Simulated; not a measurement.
```cif
data_Al12Ti4
_chemical_formula_sum 'Ti4 Al12'
_space_group_name_H-M_alt 'Fm-3m'
_space_group_IT_number 225
_space_group_name_Hall '-F 4 2 3'
_cell_length_a 6.39572
_cell_length_b 6.39572
_cell_length_c 6.39572
_cell_angle_alpha 90.000
_cell_angle_beta 90.000
_cell_angle_gamma 90.000
loop_
_atom_site_label
_atom_site_type_symbol
_atom_site_symmetry_multiplicity
_atom_site_Wyckoff_symbol
_atom_site_fract_x
_atom_site_fract_y
_atom_site_fract_z
_atom_site_occupancy
Ti1 Ti 4 a 0.00000 0.00000 0.00000 1
Al1 Al 4 b 0.50000 0.50000 0.50000 1
Al2 Al 8 c 0.25000 0.25000 0.25000 1
```

### Question
Compute the powder pattern for neutron radiation (λ = 1.5401 Å).

### Answer
Simulated powder pattern, neutron, λ = 1.5401 Å (kinematic, ideal powder, no thermal factors, coherent scattering alone; the 30 strongest lines at most, above 1 %, up to 2θ = 90°):

```
2θ (°)  I/Imax (%)          hkl
------  ----------  -----------
24.07          100        (111)
27.87           57        (200)
39.82           59        (220)
47.07           87        (311)
49.30           27        (222)
57.58           16        (400)
63.31           54        (331)
65.16           52        (420)
72.29           46        (422)
77.46           56  (511)+(333)
85.86           19        (440)
```

Cell and atoms are relaxed ones (PBE, not spin-polarised, no dispersion term). This is a model phase: the elements were set into a structure type, and it need not exist. (spglib and pymatgen; tolerance 0.01 Å.)
